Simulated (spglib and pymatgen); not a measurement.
A powder of Sr$_{4}$Se$_{3}$S is trigonal.

Simulated powder pattern, Cu Kα, λ = 1.54184 Å (kinematic, ideal powder, no thermal factors, no anomalous dispersion; the 18 strongest lines at most, above 1 %, up to 2θ = 90°):

```
2θ (°)  I/Imax (%)
------  ----------
6.15           2.7
24.79          2.2
25.57          1.4
28.70          100
35.91          1.3
41.03           37
41.05           38
50.82          6.4
50.86           20
59.44           12
67.30           16
67.33           17
74.74          5.8
74.77           12
74.79          6.2
89.00          3.9
89.05          4.2
```

Q: What lattice and cell parameters give these lines?

A: Centring R, a = b = 4.3976 Å, c = 43.1153 Å, α = β = 90.00°, γ = 120.00°. Lines: 6.15° (0003), 24.79° (1 0 -1 4), 25.57° (0 1 -1 5), 28.70° (0 1 -1 8), 35.91° (1 0 -1 13), 41.03° (1 0 -1 16), 41.05° (1 1 -2 0), 50.82° (0 0 0 24), 50.86° (2 0 -2 8), 59.44° (0 2 -2 16), 67.30° (1 1 -2 24), 67.33° (1 2 -3 8), 74.74° (0 1 -1 32), 74.77° (2 1 -3 16), 74.79° (3 0 -3 0), 89.00° (2 0 -2 32), 89.05° (2 2 -4 0). The structure behind the pattern has space group R-3m, hexagonal axes (No. 166); the lines alone need not fix it.

Coordinates from mp-1218389 of the Materials Project (computed, not measured). Analysis: spglib and pymatgen, 0.01 Å.
